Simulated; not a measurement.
In doubt: masses and optical values from hybrid runs of this build are listed as unsure, which bears on the screening that GW takes from such a start.

Rows from a G0W0 calculation on K2SiGeF6 (perovskite-derived) (P4/mmm) (G0W0 on HSE06, plane waves, PAW; 4×4×2 mesh, 214 empty bands, screening to 72 eV), in eV. Spin-orbit coupling is left out.

```csv
row,k,band,start,Σx,Σc at the solution,Vxc
A,"(-0.500, -0.500, 0.000)",c3,9.028,-7.964,-3.591,-12.137
B,"(-0.500, -0.500, 0.000)",v3,0.024,-31.613,5.902,-25.581
C,"(-0.500, -0.500, 0.000)",c1,9.012,-7.862,-3.611,-12.051
D,"(-0.500, -0.500, 0.000)",v2,5.335,-24.963,2.389,-22.610
E,"(-0.500, -0.500, 0.000)",v1,7.561,-23.893,1.705,-22.302
```

**Question.** Work out each quasiparticle level and how far it moved.

The quasiparticle equation reads E = start + Σx + Σc(E) − Vxc.

```csv
row,E (eV),shift (eV)
A,9.611,+0.582
B,-0.106,−0.130
C,9.591,+0.578
D,5.371,+0.036
E,7.674,+0.113
```

The gap over the computed points goes from 1.45 eV to 1.92 eV.

Limits: not at the basis limit; no spin-orbit coupling; coarse k mesh.

Measured cost: 3.2 min on 4 threads of Arm Neoverse V2, shared host (G0W0, HSE06, K2SiGeF6, 10 atoms, k-mesh 4×4×2, cutoff 420 eV, 214 empty bands, screening cutoff 72 eV, contour deformation).

[Paths, hosts, dates, memory and timing lines, banners, echoed tables and standing remarks are left out of the program output.]

[Logs are printed without paths, hosts, clocks, repeated set-up lines and the standing remarks that a program may print on its own settings, such as how far it seeks lower states.]

[Runs of the session that timed out or met a known fault of the program may be left out.]

[Cells called generated may have been cut or substituted from an entry of the Crystallography Open Database or the Materials Project.]

[Hosts, paths, dates, database ids (printed as entryN), source tags and the programs' standing remarks are cut or masked in the printed files.]
